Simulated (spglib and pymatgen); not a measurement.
## Lu2InAu2 in P4₂/mnm

Space group P4₂/mnm (No. 136); a = 7.924 Å, b = 7.924 Å, c = 7.192 Å, α = 90.00°, β = 90.00°, γ = 90.00°

| atom | site | symmetry | x | y | z |
|---|---|---|---|---|---|
| Lu | 4f | m.2m | 0.3433 | 0.3433 | 0.0000 |
| Lu | 4g | m.2m | 0.3170 | 0.3170 | 0.5000 |
| In | 4d | -4.. | 0.0000 | 0.5000 | 0.2500 |
| Au | 8j | ..m | 0.1295 | 0.1295 | 0.2247 |

Task: Describe the stacking of atomic layers parallel to (100) and the surface mesh of an ideal cut.

Result: Surface mesh 7.192 Å × 7.924 Å, angle 90.0°, area 56.99 Å². The stacking repeats (up to a lateral shift) every 7.924 Å. Layers (atoms within 0.1 Å grouped), per mesh:

| layer | height (Å) | atoms | gap to next (Å) |
|---|---|---|---|
| 1 | 0.00 | Lu | 0.21 |
| 2 | 0.21 | Lu | 0.22 |
| 3 | 0.42 | Au2 | 1.03 |
| 4 | 1.45 | In2 | 1.03 |
| 5 | 2.48 | Au2 | 0.22 |
| 6 | 2.69 | Lu | 0.21 |
| 7 | 2.90 | Lu | 1.06 |
| 8 | 3.96 | Lu | 0.21 |
| 9 | 4.17 | Lu | 0.22 |
| 10 | 4.39 | Au2 | 1.03 |
| 11 | 5.41 | In2 | 1.03 |
| 12 | 6.44 | Au2 | 0.22 |
| 13 | 6.65 | Lu | 0.21 |
| 14 | 6.86 | Lu | 1.06 |

Coordinates from mp-1105797 of the Materials Project (computed, not measured). Analysis: spglib and pymatgen, 0.01 Å.
